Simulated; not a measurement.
A user runs the unnamed code on CsCuI3 (P1, 10 atoms in the cell) and asks whether the run is sound. The aim is a self-consistent single point with DFT, PBE, plane waves, default PAW files.

Cell that was meant: a = 7.8784 Å, b = 7.8784 Å, c = 6.7309 Å, α = 90.00°, β = 90.00°, γ = 120.00°.

Part of the input:

Input for the unnamed code:
```yaml
    - { symbol: I, position: [0.858278, 0.716173, 0.739406] }
    - { symbol: I, position: [0.298677, 0.148591, 0.756132] }
    - { symbol: I, position: [0.855966, 0.145021, 0.754464] }
basis:
  ecutwfc: 125.0
kpoints:
  mp_grid: { grid: [2, 2, 2], shift: [0.5, 0.5, 0.5] }
hamiltonian:
```

Log, with long lists cut:

```
   [... lines left out ...]
Symmetry: 1 space group operations
Space group: P1 (ITA 1), of the structure as read, at distance tolerance 7.1e-5 Å
k-points: 4 of 8 (time reversal used)
Initial density: superposition of atomic densities (neutral atoms: chi_scale 0, normalization atom), corrected by the library's trained network
Initial wavefunctions: pseudopotential atomic-orbital guess
Eigensolver: davidson
Functional: x = pbe(κ = 0.804, μ = 0.2195149727645171), c = pbe(β = 0.06672455060314922)
SCF iter   1: F=—  HF=-68372.127247 eV  |F-HF|=—  |Δ(HF+E_count)|=         —  Δρ=6.23e-1  dr2=8.13e2  ethr=1.77e-3  ⟨swp⟩=7.0  Hψ=1693  notcnv=0
all-band conjugate gradients solve this SCF's bands
preconditioner: auto → LDOS
SCF iter   2: F=—  HF=-68084.384839 eV  |F-HF|=—  |Δ(HF+E_count)|=    2.88e2  Δρ=2.95e-1  dr2=2.76e2  ethr=1.77e-3  ⟨swp⟩=6.0  Hψ=1801  notcnv=0
   [... lines left out ...]
SCF iter  12: F=—  HF=-67948.166902 eV  |F-HF|=—  |Δ(HF+E_count)|=   1.87e-7  Δρ=1.21e-5  dr2=9.51e-7  ethr=3.82e-9  ⟨swp⟩=2.0  Hψ=378  notcnv=0  defer=47
SCF iter  13: F=—  HF=-67948.166902 eV  |F-HF|=—  |Δ(HF+E_count)|=   3.47e-8  Δρ=5.30e-6  dr2=1.72e-7  ethr=6.02e-10  ⟨swp⟩=2.0  Hψ=413  notcnv=0  defer=47
SCF iter  14: F=-67948.166902 eV  HF=-67948.166902 eV  |F-HF|=4.94e-8  |Δ(HF+E_count)|=   9.34e-9  Δρ=2.30e-6  dr2=5.62e-8  ethr=6.33e-11  ⟨swp⟩=12.0  Hψ=1577  notcnv=0
SCF 1 converged in 14 iterations: F = -67948.166902 eV  dr2 = 5.62e-8
Free energy (F): -67948.166902 eV
Internal energy: -67947.448701 eV  (E = F + TS)
E sigma→0 (E₀):  -67947.807801 eV
Entropy (-TS):   -0.718202 eV (-71.820 meV/atom)
Fermi energy:    3.381274 eV
--- Forces (eV/Å), atoms counted from 1 ---
  atom   1  Cs    -0.10410068     0.11524471    -0.06098758
  atom   2  Cs     0.12896027    -0.01380384     0.41200445
  atom   3  Cu     0.07101025    -3.04428668    -2.24180242
  atom   4  Cu    -2.59205306    -2.20608188     3.35579203
  atom   5  I     -0.14823095     6.42517770     0.57966001
  atom   6  I     -3.63451090    -2.76144785     0.73161913
  atom   7  I      2.56355008    -1.17014035    -0.58516395
   [... lines left out ...]
  atom  10  I     -1.22228782     3.06040645    -0.56627598
--- Stress (GPa, compression-positive) ---
       17.000983      -1.077406       0.313313
       -1.077406      15.016497      -0.913979
        0.313313      -0.913979      13.207344
  P = ⅓ Tr σ = 15.0749 GPa (150.749 kbar)
  The stress holds the Pulay correction. Without it, at fixed plane waves, as pw.x and ABINIT print it: P = -2413.4962 GPa
```

**Question.** Is anything amiss in this input, and did it matter?

**Answer.** The run is not sound. The fault is a basis or grid far too coarse for these potentials. The error of an incomplete plane-wave basis or grid does not cancel at such settings. To fix it, restore the cutoff that the potentials need and check convergence. The run converged in 14 iterations without an error; against the sound input the free energy rises by 173 eV/atom, the pressure goes from 6.05 to 15.07 GPa and the largest force goes from 2.973 to 6.453 eV/Å. At a fixed set of plane waves, without the program's Pulay estimate, the pressure is -2413.50 GPa against 6.03 GPa.

The sound input it was made from differs as follows (other fixes are possible):
```diff
-basis:
-  ecutwfc: 125.0
```

With that input, the run converged in 11 iterations: free energy E − TS (on the zero of these files) -69674.3377 eV; pressure 6.05 GPa; largest force (vector length) 2.973 eV/Å (DFT, PBE, plane waves, default PAW files).

On the sound input: the starting cell was generated: these elements placed on a structure prototype, without a prior relaxation; it need not be a known phase or ordering of this composition. Its atoms were displaced at random. Spin-orbit coupling is off. Spin polarisation is off. With a pressure of about 6 GPa the cell is away from its equilibrium volume at this level. Forces in this geometry exceed 1 eV/Å. The unnamed code's pressure includes its estimate of the finite-basis (Pulay) stress. A gap is left out here, as mesh or smearing make it unsure.
